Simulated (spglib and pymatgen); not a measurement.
# Dy2FeCo3 structure problem

Given:

```cif
data_Co3Dy2Fe
_chemical_formula_sum 'Dy2 Fe1 Co3'
_space_group_name_H-M_alt 'P 1'
_space_group_IT_number 1
_cell_length_a 4.98227
_cell_length_b 4.98227
_cell_length_c 4.98227
_cell_angle_alpha 62.889
_cell_angle_beta 62.889
_cell_angle_gamma 62.889
loop_
_space_group_symop_operation_xyz
  'x, y, z'
loop_
_atom_site_label
_atom_site_type_symbol
_atom_site_fract_x
_atom_site_fract_y
_atom_site_fract_z
_atom_site_occupancy
Dy1 Dy 0.37257 0.37257 0.37257 1
Dy2 Dy 0.62743 0.62743 0.62743 1
Fe1 Fe 0.00000 0.00000 0.00000 1
Co1 Co 0.50000 0.00000 0.00000 1
Co2 Co 0.00000 0.50000 0.00000 1
Co3 Co 0.00000 0.00000 0.50000 1
```

Question: Find the space group, the conventional cell and the occupied Wyckoff positions.

Answer: Trigonal, point group -3m, Pearson symbol hR6; the primitive cell holds 6 atoms. Sites, in one of the equivalent choices of origin:

Space group R-3m, hexagonal axes (No. 166); a = b = 5.198 Å, c = 11.931 Å, α = β = 90.00°, γ = 120.00°

| atom | site | symmetry | x | y | z |
|---|---|---|---|---|---|
| Dy | 6c | 3m | 0.0000 | 0.0000 | 0.3726 |
| Fe | 3a | -3m | 0.0000 | 0.0000 | 0.0000 |
| Co | 9d | .2/m | 0.5000 | 0.5000 | 0.5000 |

Coordinates from mp-1225366 of the Materials Project (computed, not measured). By spglib and pymatgen, symprec 0.01 Å.
